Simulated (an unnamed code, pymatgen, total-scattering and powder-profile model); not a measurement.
## Which form of AlSn₃B₄?

Calculated pattern (pymatgen): kinematic powder X-ray diffraction, neutral independent atoms without anomalous dispersion, Lorentz-polarisation factor of an unpolarised beam without monochromator, no thermal factor. The library's third form-factor coefficient of Sn was corrected from 2.118 to 2.78.

Reference patterns for Cu Kα1 X-rays, λ = 1.54056 Å (the strongest 22 lines at most, each phase's strongest in the range = 100):

A. AlSn3B4: P-43m, a = 5.218 Å, 8 atoms in the cell, 4.98 g/cm³.

d 5.218 Å (15, 100), d 3.690 Å (14, 110), d 3.013 Å (100, 111), d 2.609 Å (42, 200), d 2.334 Å (8.6, 210), d 2.130 Å (6.4, 211), d 1.845 Å (40, 220)

B. AlSn3B4: Pm, a = 5.595 Å, b = 3.755 Å, c = 6.577 Å, β = 90.27°, 8 atoms in the cell, 5.12 g/cm³.

```csv
2θ (°),d (Å),I,hkl
13.45,6.5769,26.6,001
15.82,5.5954,15.6,100
20.78,4.2718,11.6,1 0 -1
20.88,4.2517,11.3,101
23.67,3.7552,7.6,010
27.09,3.2884,89.8,002
27.32,3.2611,10.7,011
28.60,3.1181,42.7,110
31.46,2.8410,3.8,1 0 -2
31.70,2.8204,100.0,1 1 -1
31.77,2.8146,97.4,111
31.96,2.7977,33.9,200
34.76,2.5789,27.4,2 0 -1
34.88,2.5700,28.4,201
36.28,2.4739,5.3,012
39.75,2.2657,16.3,1 1 -2
39.86,2.2596,13.1,112
40.16,2.2435,5.9,210
42.28,2.1359,11.5,2 0 -2
42.49,2.1259,13.0,202
48.44,1.8776,22.3,020
49.21,1.8500,3.3,212
```

All phases are invented structures, not known compounds.

Simulated profile: kinematic lines, pseudo-Voigt shape with a Gaussian part from the instrument and a Lorentzian part 0.9λ/(D cos θ) + 4ε tan θ from the sample; no absorption or asymmetry.

The scan: Cu Kα1 X-rays, λ = 1.5406 Å; 5° to 45° in steps of 0.01°; instrument width H² = U tan²θ + V tan θ + W with U = 0.0197, V = -0.00596, W = 0.0092 deg²; strongest peak 100000 counts, Poisson noise, background 0.5 % of it at low angle. Picked peaks:

```tsv
2θ (°)	height
13.453	20.4
15.826	11.8
20.786	9.3
20.869	9.1
23.673	5.6
27.094	63.8
27.325	7.9
28.606	29.8
31.469	3.4
31.732	100.0
31.963	23.8
34.763	19.1
34.879	19.6
36.282	3.5
39.758	11.0
40.161	3.8
41.135	1.1
42.281	7.2
42.488	9.8
44.418	1.2
```

**Question.** Which of the listed phases is the sample?

B (AlSn3B4, Pm): its lines 001 (d = 6.577 Å) at 13.45°, 100 (d = 5.595 Å) at 15.83°, 002 (d = 3.288 Å) at 27.09° and 110 (d = 3.118 Å) at 28.61° stand free of the others.

The sample is form B alone (microstrain 0.0002).

Wall times in the study that this comes from, which may hold more runs than are used here (AlSn3B4), all on 4 threads of Arm Neoverse V2, shared host:

| program | run | level | atoms | k-mesh | cutoff | runs | wall time |
| --- | --- | --- | --- | --- | --- | --- | --- |
| pymatgen | X-ray powder pattern | – | – | – | – | 2 | 1.1 s each |
| unnamed code | cell relaxation | r2SCAN | 8 | 6×6×6 | 500 eV | 1 | 41 s |
| unnamed code | cell relaxation | r2SCAN | 8 | 5×8×5 | 500 eV | 1 | 3.9 min |

[Logs are printed without paths, hosts, clocks, repeated set-up lines and the standing remarks that a program may print on its own settings, such as how far it seeks lower states.]

[A formula made up here can match a known compound.]
